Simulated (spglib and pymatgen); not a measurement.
```
CELL_PARAMETERS angstrom
     -6.25260     6.25260     6.25260
      6.25260    -6.25260     6.25260
      6.25260     6.25260    -6.25260
ATOMIC_POSITIONS crystal
  Ca 0.46954 0.48477 0.23477
  Ca 0.48477 0.75000 0.01523
  Ca 0.75000 0.23477 0.26523
  Ca 0.23477 0.46954 0.48477
  Ca 0.03046 0.26523 0.01523
  Ca 0.01523 0.03046 0.26523
  Ca 0.75000 0.01523 0.48477
  Ca 0.26523 0.75000 0.23477
  Ca 0.01523 0.48477 0.75000
  Ca 0.48477 0.23477 0.46954
  Ca 0.26523 0.01523 0.03046
  Ca 0.23477 0.26523 0.75000
  As 0.25000 0.25000 0.25000
  As 0.25000 0.50000 0.00000
  As 0.50000 0.00000 0.25000
  As 0.00000 0.25000 0.50000
  I  0.25000 0.75319 0.74681
  I  0.75319 0.50638 0.50319
  I  0.50638 0.50319 0.75319
  I  0.50319 0.25000 0.99681
  I  0.25000 0.99681 0.50319
  I  0.74681 0.25000 0.75319
  I  0.99362 0.74681 0.99681
  I  0.99681 0.99362 0.74681
  I  0.50319 0.75319 0.50638
  I  0.99681 0.50319 0.25000
  I  0.75319 0.74681 0.25000
  I  0.74681 0.99681 0.99362
```

**Question.** Write the same structure as an XYZ file.

**Answer.** 
```xyz
28
Lattice="-6.2526 6.2526 6.2526 6.2526 -6.2526 6.2526 6.2526 6.2526 -6.2526" Properties=species:S:1:pos:R:3 pbc="T T T"
Ca     1.5631     1.3727     4.4990
Ca     1.7536    -1.5631     7.6253
Ca    -1.5631     4.8799     4.4990
Ca     4.4990     1.5631     1.3727
Ca     1.5631    -1.3727     1.7536
Ca     1.7536     1.5631    -1.3727
Ca    -1.5631     7.6253     1.7536
Ca     4.4990    -1.5631     4.8799
Ca     7.6253     1.7536    -1.5631
Ca     1.3727     4.4990     1.5631
Ca    -1.3727     1.7536     1.5631
Ca     4.8799     4.4990    -1.5631
As     1.5631     1.5631     1.5631
As     1.5631    -1.5631     4.6894
As    -1.5631     4.6894     1.5631
As     4.6894     1.5631    -1.5631
I      7.8157     1.5233     1.6030
I      1.6030     4.6894     4.7293
I      4.6894     4.7293     1.6030
I      4.6496     7.8157    -1.5233
I      7.8157    -1.5233     4.6496
I      1.6030     7.8157     1.5233
I      4.6894     7.7759     4.6496
I      4.6496     4.6894     7.7759
I      4.7293     1.6030     4.6894
I     -1.5233     4.6496     7.8157
I      1.5233     1.6030     7.8157
I      7.7759     4.6496     4.6894
```

Coordinates from mp-1214087 of the Materials Project (computed, not measured). By spglib and pymatgen, symprec 0.01 Å.
